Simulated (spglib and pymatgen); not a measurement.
Space group Immm (No. 71); a = 4.382 Å, b = 9.544 Å, c = 12.810 Å, α = β = γ = 90.00°

```json
[
 {"atom": "Er", "site": "2c", "symmetry": "mmm", "x": "0.0000", "y": "0.0000", "z": "0.5000"},
 {"atom": "Er", "site": "4i", "symmetry": "mm2", "x": "0.0000", "y": "0.0000", "z": "0.2047"},
 {"atom": "Ga", "site": "8l", "symmetry": "m..", "x": "0.0000", "y": "0.2808", "z": "0.3582"},
 {"atom": "Ga", "site": "8l", "symmetry": "m..", "x": "0.0000", "y": "0.3690", "z": "0.1573"},
 {"atom": "Ag", "site": "2b", "symmetry": "mmm", "x": "0.5000", "y": "0.0000", "z": "0.0000"},
 {"atom": "Ag", "site": "4g", "symmetry": "m2m", "x": "0.0000", "y": "0.1873", "z": "0.0000"}
]
```

### Question
Describe the stacking of atomic layers parallel to (110) and the surface mesh of an ideal cut.

### Answer
Surface mesh 8.282 Å × 8.282 Å, angle 101.3°, area 67.26 Å². The stacking repeats (up to a lateral shift) every 3.982 Å. Layers (atoms within 0.1 Å grouped), per mesh:

| layer | height (Å) | atoms | gap to next (Å) |
|---|---|---|---|
| 1 | 0.00 | Ag | 0.37 |
| 2 | 0.37 | Ga2 | 0.35 |
| 3 | 0.72 | Ga2 | 0.52 |
| 4 | 1.25 | Ag | 0.52 |
| 5 | 1.77 | Ga2 | 0.35 |
| 6 | 2.12 | Ga2 | 0.37 |
| 7 | 2.49 | Ag | 0.75 |
| 8 | 3.24 | Er3 | 0.75 |

Coordinates from mp-1104172 of the Materials Project (computed, not measured). Worked out with spglib and pymatgen to 0.01 Å.
